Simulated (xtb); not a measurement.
C2H10Ge2Si2, singlet, geometry from GFN2-xTB. Base run: GFN0-xTB in xtb.

xtb was given this input:
```
$ xtb mol.xyz --gfn 0 --json

# file mol.xyz
16

C      4.91004669     1.82373781     0.44081575
C      3.82874442     1.35558418     0.68150187
Si     2.16518053     0.62401515     1.02144133
Si     1.38616395    -0.47907934    -0.87188858
Ge    -0.85568935    -1.14636327    -0.56825124
Ge    -2.40640449     0.45535251     0.27231692
H      5.85666207     2.23607648     0.23622839
H      2.33346635    -0.26185617     2.18434313
H      1.29374619     1.73961999     1.42587646
H      2.16752694    -1.67676516    -1.20626280
H      1.43112048     0.36908138    -2.07131784
H     -1.49864988    -1.74981515    -1.80250364
H     -0.96291931    -2.32869351     0.37835427
H     -3.82813056    -0.00356069     0.42366453
H     -2.51177323     1.70261222    -0.56168117
H     -2.04561555     0.98061138     1.63555322
```

The base run was repeated with changes; each row names its change, and settings that it needs were set with it.

```
change         ΔE vs base (mEh)  HOMO-LUMO gap (eV)
-------------  ----------------  ------------------
base                      0.000                2.98
file = coord              0.000                2.98
acc = 30                  0.000                2.98
etemp = 10000               [?]                2.98
etemp = 1000              0.000                2.98
```

Task: What belongs in the gaps?

Result: 
- etemp = 10000, ΔE vs base (mEh): -54.914
